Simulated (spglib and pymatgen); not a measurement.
# Tb₂B₆Ru structure problem

Tb2B6Ru: orthorhombic, a = 9.1686 Å, b = 11.5288 Å, c = 3.6787 Å, α = 90.00°, β = 90.00°, γ = 90.00°.

Give the spacings of the planes (1 1 -1) and (0 -2 3) and the angle between them.

d(1 1 -1) = 3.274 Å, d(0 -2 3) = 1.199 Å, angle between normals 158.4°; both lie in the zone [1 -3 -2].

Give the spacings of the planes (0 -1 1) and (-1 1 2) and the angle between them.

d(0 -1 1) = 3.505 Å, d(-1 1 2) = 1.782 Å, angle between normals 28.9°; both lie in the zone [-3 -1 -1].

Give the spacings of the planes (1 2 -1) and (112) and the angle between them.

d(1 2 -1) = 2.938 Å, d(112) = 1.782 Å, angle between normals 129.2°; both lie in the zone [5 -3 -1].

Structure: Materials Project mp-1200192, relaxed with DFT. (spglib and pymatgen; tolerance 0.01 Å.)
